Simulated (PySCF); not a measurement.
Gas-phase reaction: 2 CH₂CHF + 4 HF = 3 F₂ + 2 C₂H₅

Computed with PySCF (xtb for GFN2) and rigid-rotor harmonic-oscillator thermochemistry at 1 bar. S°(298 K) at PBE0/def2-TZVP differs from the NASA 1993 table for C₂H₅ (+9 J/mol/K); whether the harmonic model or the table's entry is off was not settled. † marks an energy on the PBE0/def2-TZVP geometry and frequencies; other levels use their own. Open shells (unrestricted): C₂H₅ (multiplicity 2); the rest are closed-shell singlets. GFN2 has no spin-polarisation term. The harmonic model lacks anharmonicity and excited electronic states, which grow with temperature; levels with a mode under 35 cm⁻¹ are left out. Internal rotation in C₂H₅ is treated as a harmonic vibration of one conformer, which makes the entropy rough.

| level | ΔE electronic, kJ | ΔH°(298 K), kJ | ΔS°(298 K), J/K | ΔG°(1200 K), kJ |
|---|---|---|---|---|
| BLYP/def2-TZVP† | 1495 | 1490 | -81 | 1592 |
| GFN2-xTB | 1223 | 1222 | -73 | 1313 |
| PBE/def2-TZVP† | 1491 | 1486 | -81 | 1587 |
| PBE0/def2-SVP† | 1487 | 1482 | -81 | 1583 |
| r2SCAN/def2-TZVP† | 1508 | 1503 | -81 | 1605 |
| LDA/def2-TZVP† | 1580 | 1575 | -81 | 1677 |
ΔH° is lowest at GFN2-xTB and highest at LDA/def2-TZVP†. No reference value is set beside these.
